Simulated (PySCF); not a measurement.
Gas-phase reaction: 2 SiN + Si2H6 + 2 SiH2(NH2)2 = 6 HSiNH2

Computed with PySCF and rigid-rotor harmonic-oscillator thermochemistry at 1 bar. † marks an energy on the PBE0/def2-TZVP geometry and frequencies; other levels use their own. Open shells (unrestricted): SiN (multiplicity 2); the rest are closed-shell singlets. SiH2(NH2)2, HSiNH2: computed as isolated molecules; such fragments, hydroxides, amides, oligomers or adducts are transient or little studied in the gas.

LDA/def2-TZVP† gives ΔH°(298 K) = -114 kJ.

What do PBE0/def2-TZVP, r2SCAN/def2-TZVP†, M06-2X/def2-TZVP† give?

PBE0/def2-TZVP: -88 kJ; r2SCAN/def2-TZVP†: -13 kJ; M06-2X/def2-TZVP†: -121 kJ. For scale, ΔH°(298 K) is -114 kJ at this level, -137 kJ at ωB97M-V/def2-TZVP†, and runs from -137 to -13 kJ over the 12 levels computed.
